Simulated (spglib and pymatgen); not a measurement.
Space group Pnma (No. 62); a = 5.5950 Å, b = 7.7439 Å, c = 5.4390 Å, α = 90.00°, β = 90.00°, γ = 90.00°

| atom | site | symmetry | x | y | z |
|---|---|---|---|---|---|
| Nd | 4c | .m. | 0.0517 | 0.7500 | 0.0117 |
| Mn | 4b | -1 | 0.0000 | 0.0000 | 0.5000 |
| O | 4c | .m. | 0.0192 | 0.2500 | 0.4178 |
| O | 8d | 1 | 0.2053 | 0.0438 | 0.7882 |

All O atoms are moved by 0.15 Å along [001], the rest is kept.

Task: Which space group has the crystal after this change?

Result: Orthorhombic, point group mm2 (order 4, from 8), Pearson symbol oP20. Geometry alone; nothing is said of energy. Sites in one of the equivalent settings:

Space group Pmn2₁ (No. 31); a = 7.744 Å, b = 5.595 Å, c = 5.439 Å, α = β = γ = 90.00°

```
atom  site  symmetry       x       y       z
----  ----  --------  ------  ------  ------
Nd      2a       m..  0.0000  0.8017  0.0117
Nd      2a       m..  0.0000  0.3017  0.4883
Mn      4b         1  0.2500  0.2500  0.0000
O       2a       m..  0.0000  0.2308  0.9454
O       2a       m..  0.5000  0.2692  0.1098
O       4b         1  0.2062  0.0447  0.3158
O       4b         1  0.2062  0.5447  0.2394
```

Coordinates from mp-20852 of the Materials Project (computed, not measured). Analysis: spglib and pymatgen, 0.01 Å.
